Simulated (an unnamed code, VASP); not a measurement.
# BN (Qingsongite): VASP beside the unnamed code, part 2 of 2

Wanted: the spread between two codes on one cell, functional and k mesh.

VASP 6.6.1 and the unnamed code.

So far: Set-up; VASP: zone-centre phonons, PBE.

### 3. The unnamed code: zone-centre phonons, PBE

Level of this step: the unnamed code beside VASP: Kohn-Sham DFT, plane waves, PBE (unnamed code).

The unnamed code runs on its default PAW (the set named soft_2) files.

The same cell, functional and mesh now go to the unnamed code, which takes its cutoff from its data sets.

Contents of input.yaml:

```yaml
crystal:
  lattice:
    - [0.0, 1.8127200291, 1.8127200291]
    - [1.8127200291, 0.0, 1.8127200291]
    - [1.8127200291, 1.8127200291, 0.0]
  atoms:
    - { symbol: "N", position: [0.75, 0.75, 0.75] }
    - { symbol: B, position: [0.0, 0.0, 0.0] }
hamiltonian:
  xc: pbe
  pseudopotentials: { kind: paw }
kpoints:
  mp_grid: { grid: [14, 14, 14] }
scf:
  occupations: { method: fixed }
phonons:
  method: dfpt
  qpoints: [[0, 0, 0]]
  dielectric: true
  rigid_motions: translations
```

On the command line:

```console
> dft run input.yaml --threads 4 --pin off --max-ram 9216MiB --backend cpu --events-out ev --progress --plain --runs-dir out
```

Numbers of over 12 decimals in the logs are rounded to 6 here.

The log of the run:

```text
Engine: dft, aarch64-unknown-linux-gnu
Pseudopotentials: kind: paw
Pseudopotential: N, paw, valence charge 5, recommended cutoff 420 eV (normal), N.paw
Pseudopotential: B, paw, valence charge 3, recommended cutoff 420 eV (normal), B.paw
Functional definition: PBE
  parameter kappa = 0.804
  parameter beta = 0.066725
  exchange = pbe_x(kappa = kappa, mu = beta*pi^2/3)
  correlation = pbe_c(beta = beta)
Crystal: 2 atoms, lattice volume = 11.913 Å³
Basis set: ecut = 420 eV, 259 PW (Γ), exchange–correlation on 36×36×36 points (8 copies of the dense FFT grid, shifted against one another)
Bands: 8, of which v1, the nominal top of the filled ones, is band 4 counted from 1 (3 counted from 0)
Symmetry: 24 space group operations
k-points: 428 of 2744 (irreducible under 4 space group operations, time reversal used)
Non-local potential: N, projectors of the file, l = 0: 2, l = 1: 2, l = 2: 1
Non-local potential: B, projectors of the file, l = 0: 2, l = 1: 2, l = 2: 1
PAW form: soft (Blöchl's): semilocal exchange-correlation on the pseudo side does not see the compensation charge
PAW one-centre angular grid: N, 110 points (default); XC on 64 Gauss nodes
PAW one-centre angular grid: B, 110 points (default); XC on 64 Gauss nodes
Initial density: superposition of atomic densities (neutral atoms: chi_scale 0, normalization atom), corrected by the library's trained network
Initial wavefunctions: pseudopotential atomic-orbital guess
Functional: x = pbe(κ = 0.804, μ = 0.219515), c = pbe(β = 0.066725)
SCF iter   1: F=—  HF=-542.275701 eV  |F-HF|=—  |Δ(HF+E_count)|=         —  Δρ=1.61e-3  dr2=1.68e-4  ethr=1.77e-3  ⟨swp⟩=3.9  Hψ=19422  notcnv=0  defer=726
preconditioner: auto → none  [insulator: Δε(μ)=4.467 eV  Ē_g=19.888 eV  n_scr=0 (ndim 8)  ℏωp=30.4 eV  f_vac=0.000  ε∞_Penn≈3.3]
SCF iter   2: F=—  HF=-542.275799 eV  |F-HF|=—  |Δ(HF+E_count)|=   9.76e-5  Δρ=8.35e-4  dr2=2.37e-5  ethr=2.10e-6  ⟨swp⟩=2.1  Hψ=9352  notcnv=0  defer=824
SCF iter   3: F=—  HF=-542.275837 eV  |F-HF|=—  |Δ(HF+E_count)|=   3.84e-5  Δρ=3.68e-4  dr2=5.66e-6  ethr=2.96e-7  ⟨swp⟩=2.2  Hψ=5017  notcnv=0  defer=356
SCF iter   4: F=—  HF=-542.275851 eV  |F-HF|=—  |Δ(HF+E_count)|=   1.42e-5  Δρ=2.27e-5  dr2=1.99e-8  ethr=7.08e-8  ⟨swp⟩=2.3  Hψ=4940  notcnv=0
SCF iter   5: F=—  HF=-542.275852 eV  |F-HF|=—  |Δ(HF+E_count)|=   6.30e-7  Δρ=6.28e-6  dr2=1.22e-9  ethr=2.48e-10  ⟨swp⟩=2.5  Hψ=4936  notcnv=0
SCF iter   6: F=-542.275852 eV  HF=-542.275852 eV  |F-HF|=1.83e-11  |Δ(HF+E_count)|=   4.44e-9  Δρ=5.58e-7  dr2=2.12e-11  ethr=1.25e-12  ⟨swp⟩=7.0  Hψ=18245  notcnv=0
SCF 1 converged in 6 iterations: F = -542.275852 eV  dr2 = 2.12e-11
  greatest PAW one-centre occupation: 0.786 electrons in one spin orbital (limit 2), on the N atom at site 0 (counted from 0), in its partial waves of l = 0
NSCF: frozen V_eff on 2 k-points
DFPT response loops at Γ: preconditioner auto → none (the input reference at scf.mixing.eps_inf says where Resta's filter doesn't serve); β = 0.50; Broyden in place of MSR1
SCF converged after 6 iterations
Free energy (F): -542.275852 eV
Harris-Foulkes:  -542.275852 eV  (|F-HF|=1.83e-11)
Internal energy: -542.275852 eV  (E = F + TS)
E sigma→0 (E₀):  -542.275852 eV
Fermi energy:    11.040888 eV
--- Per-component energies (eV) ---
  E_band       = 25.679778
  E_kinetic    = 185.105676
  E_local      = -176.151465  (includes V_loc(G=0)·N_el)
  E_nonlocal   = 56.511515
  E_hartree    = 49.333014
  E_xc         = -93.320835
  E_vxc        = -116.065209  (∫ρ·V_xc dr)
  E_paw        = -206.401239  (= ΣΔE_a)
  E_vpaw       = -22.386871  (= ΣTr[D̂ρ^β])
  E_aug_tail   = 0.000103  (compensation charges beyond the density's cutoff)
  E_ewald      = -357.352621
  E_smearing   = -0.000000  (= −TS)
  E_closure    = -0.000000  (closes the sum)
  Σ components = -542.275852   (vs F -542.275852, Δ=0.00e0)
--- Band table (eV; the first three rows and the last of 428) ---
  k-point 0: bands = ["-9.0929", "11.0409", "11.0409", "11.0409", "19.8303", "19.8303", "19.8303", "21.2227"]
  k-point 1: bands = ["-8.9694", "10.3609", "10.9081", "10.9081", "19.9814", "20.0328", "20.0328", "21.6512"]
  k-point 2: bands = ["-8.6023", "8.7092", "10.5664", "10.5664", "20.2276", "20.5367", "20.5367", "22.7314"]
  k-point 427: bands = ["-3.3728", "3.1331", "4.1022", "5.3054", "20.5728", "23.6997", "25.6428", "26.2037"]
--- Phonons (Γ-DFPT): 2 representative perturbations + reference, on 428 of 2744 k-points (Σ response iterations 6) ---
  k mesh reduced under 4 symmetry operations, with k and −k counted as one. Each operation leaves every solved perturbation unchanged. A smaller set is not considered because the run solves the response to a homogeneous field
  ASR residual: 2.047e-4 → 0.000e0 eV/Å²; symmetrization residual: 1.161e-6 eV/Å²
  ASR residual per site (eV/Å²): 2.05e-4 8.30e-5
  Γ frequencies (cm⁻¹): 0.00 0.00 0.00 1025.75 1025.75 1025.75
  ε∞ (high-frequency dielectric tensor):
        4.615296     0.000000     0.000000
       -0.000000     4.615296     0.000000
        0.000000     0.000000     4.615296
  ε⁰ (static dielectric tensor: ions relaxed, cell fixed):
        6.973784     0.000000     0.000000
       -0.000000     6.973784    -0.000000
       -0.000000    -0.000000     6.973784
  ε⁰ − ε∞ (ionic part):
        2.358487    -0.000000    -0.000000
       -0.000000     2.358487    -0.000000
       -0.000000    -0.000000     2.358487
  softest optical mode at Γ: 1025.75 cm⁻¹; the repairs (sum rule, projections) moved no ω² at Γ by more than (2.04 cm⁻¹)²
  Born effective charges Z* (e; rows j = field, columns β = displacement):
    site 0:
        -1.91456    0.00000   -0.00000
        -0.00000   -1.91456   -0.00000
         0.00000    0.00000   -1.91456
    site 1:
         1.91456   -0.00000    0.00000
         0.00000    1.91456    0.00000
        -0.00000   -0.00000    1.91456
  Z* charge neutrality: 4.385e-6 e pre-enforcement
  k-mesh period / interband length: 35.9 Å / 1.31 Å = 27.38 at k = (0.0000, 0.0000, 0.0000), direct gap 8.789 eV — 14 or more, which is no proof of convergence
  optical modes at Γ without the LO–TO term, one row a degenerate level:
      ω (cm⁻¹)  modes    IR ((D/Å)²/amu)
       1025.75      3            41.5813
  optical modes at Γ + LO–TO along q̂ = [1.0000, 0.0000, 0.0000]:
      ω (cm⁻¹)  modes    IR ((D/Å)²/amu)
       1025.75      2            27.7209
       1260.88      1            13.8604
  optical modes at Γ + LO–TO along q̂ = [0.0000, 1.0000, 0.0000]:
      ω (cm⁻¹)  modes    IR ((D/Å)²/amu)
       1025.75      2            27.7209
       1260.88      1            13.8604
  optical modes at Γ + LO–TO along q̂ = [0.0000, 0.0000, 1.0000]:
      ω (cm⁻¹)  modes    IR ((D/Å)²/amu)
       1025.75      2            27.7209
       1260.88      1            13.8604
--- Phonons (arbitrary-q DFPT): 1 explicit q-point ---
  q = [0, 0, 0] (of the zone-centre solve; hermiticity 9.83e-8, symmetrization 2.19e-15): -0.00 -0.00 -0.00 1025.75 1025.75 1025.75
  sum rule: each row above includes the acoustic sum rule's correction from the zone centre's row sums; it moved no ω² by more than (1.99 cm⁻¹)²
```

Elapsed: 4.5 s, on 4 threads of Arm Neoverse V2, shared host; peak memory 0.41 GiB.

### 4. Comparison

Known differences besides the PAW data sets themselves: the cutoff is 420 eV in the unnamed code and 520 eV in VASP; VASP leaves aspherical gradient terms in its spheres out (LASPH is not set), the unnamed code keeps them. Total energies have different zeros and are not compared.

The two programs side by side:

| quantity | unnamed code | VASP | difference |
| --- | --- | --- | --- |
| ε∞ xx | 4.62 | 4.60 | +0.31 % |
| ε∞ yy | 4.62 | 4.60 | +0.31 % |
| ε∞ zz | 4.62 | 4.60 | +0.31 % |
| Born charge of N1 (mean of the diagonal) (e) | -1.91 | -1.91 | -0.01 |
| Born charge of B2 (mean of the diagonal) (e) | 1.91 | 1.91 | +0.01 |
| mode 4 to 6 (cm⁻¹) | 1025.8 | 1030.7 | -0.48 % |

### 5. VASP: zone-centre phonons, LDA

Second derivatives magnify differences that forces hide, and they need a tight electronic threshold. The cell compared in this pair holds 11.50 Å³, against 11.91 Å³ for the pair before.

Contents of INCAR:

```
SYSTEM = BN
PREC = Accurate
ENCUT = 520
EDIFF = 1E-08
NELM = 100
ISMEAR = 0
SIGMA = 0.03
LREAL = .FALSE.
ALGO = Normal
GGA = CA
NBANDS = 10
LORBIT = 11
LWAVE = .FALSE.
LCHARG = .FALSE.
KPAR = 2
IBRION = 6
NFREE = 2
POTIM = 0.015
NSW = 1
ISIF = 2
```

Contents of POSCAR:

```
BN
1.0
    0.0000000000      1.7917290351      1.7917290351
    1.7917290351      0.0000000000      1.7917290351
    1.7917290351      1.7917290351      0.0000000000
N B
1 1
Direct
    0.7500000000      0.7500000000      0.7500000000
    0.0000000000      0.0000000000      0.0000000000
```

Contents of KPOINTS:

```
Automatic mesh
0
Gamma
14 14 14
0 0 0
```

The projector-augmented-wave data sets are N and B (LDA family, release 64).

On the command line:

```console
> mpirun -np 2 vasp_std
```

The log of the run:

```text
[banner, memory and clock lines left out]
running    2 mpi-ranks, on    1 nodes
[...]
LDA part: xc-table for (Slater(with rela. corr.)+CA(PZ))
 , standard interpolation
 POSCAR, INCAR and KPOINTS ok, starting setup
[...]
entering main loop
       N       E                     dE             d eps       ncg     rms          rms(c)
DAV:   1     0.709457797878E+01    0.70946E+01   -0.49345E+03  2104   0.783E+02
DAV:   2    -0.201931663674E+02   -0.27288E+02   -0.26258E+02  2510   0.155E+02
DAV:   3    -0.205931484497E+02   -0.39998E+00   -0.39935E+00  2404   0.165E+01
DAV:   4    -0.205936123176E+02   -0.46387E-03   -0.46386E-03  2272   0.670E-01
[...]
DAV:  11    -0.194139390385E+02   -0.47503E-06   -0.16984E-06  2322   0.939E-03    0.612E-03
DAV:  12    -0.194139389717E+02    0.66750E-07   -0.48617E-07  2286   0.434E-03    0.224E-04
DAV:  13    -0.194139389728E+02   -0.10505E-08   -0.76826E-09  1320   0.887E-04
   1 F= -.19413939E+02 E0= -.19413939E+02  d E =-.800194E-17
[... from here on, the cycles between the ionic steps are left out ...]
   2 F= -.19411066E+02 E0= -.19411066E+02  d E =-.234386E-22
   3 F= -.19411066E+02 E0= -.19411066E+02  d E =-.234765E-22
   4 F= -.19411065E+02 E0= -.19411065E+02  d E =-.233954E-22
   5 F= -.19411065E+02 E0= -.19411065E+02  d E =-.233141E-22
 Finite differences progress:
  Degree of freedom:   2/  2
  Displacement:        2/  2
  Total:               4/  4
```

Parts of OUTCAR (step 5):

```text
  Total        0.0033932      0.0062442      0.0062442      0.0000000      0.0426529      0.0000000
  in kB        0.4725737      0.8696454      0.8696454      0.0000000      5.9403548      0.0000000
  external PRESSURE =       0.7372881 kB  Pullay stress =       0.0000000 kB

 POSITION                                       TOTAL-FORCE (eV/Angst)
 -----------------------------------------------------------------------------------
      2.68759      2.68759      2.68759        -0.383135     -0.000000     -0.000000
     -0.01500      0.00000      0.00000         0.383135      0.000000      0.000000
 -----------------------------------------------------------------------------------
    total drift:                                0.000122      0.000001      0.000001

  FREE ENERGIE OF THE ION-ELECTRON SYSTEM (eV)
  ---------------------------------------------------
  free  energy   TOTEN  =       -19.4110646236 eV

  energy  without entropy=      -19.4110646236  energy(sigma->0) =      -19.41106462

[... 1 part as in an earlier step ...]

[... 2 further parts left out ...]
[key lines of the parts left out:]
E-fermi :   8.0481
```

The last energy, forces, stress and levels in OUTCAR belong to the last displaced cell, not to the cell of POSCAR.

### 6. The unnamed code: zone-centre phonons, LDA

The same cell, functional (in two slightly different forms), mesh and smearing now go to the unnamed code, which takes its cutoff from its data sets.

Contents of input.yaml:

```yaml
crystal:
  lattice:
    - [0.0, 1.7917290351, 1.7917290351]
    - [1.7917290351, 0.0, 1.7917290351]
    - [1.7917290351, 1.7917290351, 0.0]
  atoms:
    - { symbol: "N", position: [0.75, 0.75, 0.75] }
    - { symbol: B, position: [0.0, 0.0, 0.0] }
hamiltonian:
  xc: lda
  pseudopotentials: { kind: paw }
kpoints:
  mp_grid: { grid: [14, 14, 14] }
scf:
  occupations: { method: gaussian, width: 0.03 }
phonons:
  method: dfpt
  qpoints: [[0, 0, 0]]
```

On the command line:

```console
> dft run input.yaml --threads 4 --pin off --max-ram 9216MiB --backend cpu --events-out ev --progress --plain --runs-dir out
```

The log of the run:

```text
zone centre: on kpoints.mp_grid the ground state, and the responses unless they are solved on pairs of k-points, stand on 244 of the mesh's 2744 k-points, reduced under 8 symmetry operations, with k and −k counted as one. Each operation leaves every solved displacement unchanged or reverses it
[...]
Crystal: 2 atoms, lattice volume = 11.504 Å³
[...]
Fermi energy:    13.547232 eV
[...]
--- Band table (eV; the first three rows and the last of 244) ---
[...]
ASR residual: 4.047e-5 → 0.000e0 eV/Å²; symmetrization residual: 4.607e-7 eV/Å²
  ASR residual per site (eV/Å²): 6.65e-6 4.05e-5
  Γ frequencies (cm⁻¹): 0.00 0.00 0.00 1064.75 1064.75 1064.75
  non-analytic LO–TO correction: not included (Born effective charges unavailable; polar crystals: no LO–TO splitting at Γ)
--- Phonons (arbitrary-q DFPT): 1 explicit q-point ---
[...]
[key lines of the parts left out:]
SCF converged after 7 iterations
Free energy (F): -526.468641 eV
```

Wall time 1.8 s (4 threads); peak memory 0.33 GiB; 5.9 s of CPU time.

### 7. Differences

What differs besides the data sets and the points named for the pairs above, as far as they apply: the two LDA forms differ slightly; the unnamed code makes its cores anew for this functional, VASP keeps those of its LDA data sets; VASP uses finite displacements, the unnamed code perturbation theory. Total energies have different zeros and are not compared.

Both answers:

| quantity | unnamed code | VASP | difference |
| --- | --- | --- | --- |
| mode 4 to 6 (cm⁻¹) | 1064.8 | 1067.0 | -0.21 % |

### 8. Summary of results

| Quantity | Value |
| --- | --- |
| difference in mode 4 to 6 (zone-centre phonons, PBE) | -0.48 % |
| difference in mode 4 to 6 (zone-centre phonons, LDA) | -0.21 % |

In words: The difference in mode 4 to 6 is -0.48 % (zone-centre phonons, PBE), within the 3 % picked in this series as the mark of a large difference. Differences of this kind measure data sets and numerical settings, not the functional's error against experiment.

[Lines on the potential files, build, host, timing and source positions are cut from VASP's logs without a mark.]

[Logs are printed without paths, hosts, clocks, repeated set-up lines and the standing remarks that a program may print on its own settings, such as how far it seeks lower states.]

[Hosts, paths, dates, database ids (printed as entryN), source tags and the programs' standing remarks are cut or masked in the printed files.]
